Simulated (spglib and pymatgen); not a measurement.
**Rb₂TlCuF₆: a form to analyse**

A powder of Rb2TlCuF6 is cubic.

Simulated powder pattern, Cu Kα, λ = 1.54184 Å (kinematic, ideal powder, no thermal factors, no anomalous dispersion; the 18 strongest lines at most, above 1 %, up to 2θ = 90°):

```json
[
 {"2θ (°)": "17.39", "I/Imax (%)": "18"},
 {"2θ (°)": "20.11", "I/Imax (%)": "14"},
 {"2θ (°)": "28.59", "I/Imax (%)": "100"},
 {"2θ (°)": "33.66", "I/Imax (%)": "15"},
 {"2θ (°)": "40.88", "I/Imax (%)": "36"},
 {"2θ (°)": "44.74", "I/Imax (%)": "8.5"},
 {"2θ (°)": "45.96", "I/Imax (%)": "6.2"},
 {"2θ (°)": "50.64", "I/Imax (%)": "41"},
 {"2θ (°)": "53.96", "I/Imax (%)": "4.7"},
 {"2θ (°)": "59.19", "I/Imax (%)": "23"},
 {"2θ (°)": "62.20", "I/Imax (%)": "4.7"},
 {"2θ (°)": "63.18", "I/Imax (%)": "2.9"},
 {"2θ (°)": "67.03", "I/Imax (%)": "19"},
 {"2θ (°)": "74.44", "I/Imax (%)": "7.3"},
 {"2θ (°)": "77.14", "I/Imax (%)": "2.8"},
 {"2θ (°)": "81.59", "I/Imax (%)": "22"},
 {"2θ (°)": "84.23", "I/Imax (%)": "4.4"},
 {"2θ (°)": "88.60", "I/Imax (%)": "3.5"}
]
```

### Question
Index the lines and give the lattice centring and cell parameters.

### Answer
With 1/d² = (h² + k² + l²)/a², the values of sin²θ stand in the ratios 3 : 4 : 8 : 11 : 16 : 19 : 20 : 24 : 27 : 32 : 35 : 36 : 40 : 48 : 51 : 56 : 59 : 64. Centring F, a = b = c = 8.830 Å, α = β = γ = 90.00°. Lines: 17.39° (111), 20.11° (200), 28.59° (220), 33.66° (311), 40.88° (400), 44.74° (331), 45.96° (420), 50.64° (422), 53.96° (511)+(333), 59.19° (440), 62.20° (531), 63.18° (442)+(600), 67.03° (620), 74.44° (444), 77.14° (711)+(551), 81.59° (642), 84.23° (731)+(553), 88.60° (800). The structure behind the pattern has space group Fm-3m (No. 225); the lines alone need not fix it.

Coordinates from mp-1113791 of the Materials Project (computed, not measured). Worked out with spglib and pymatgen to 0.01 Å.
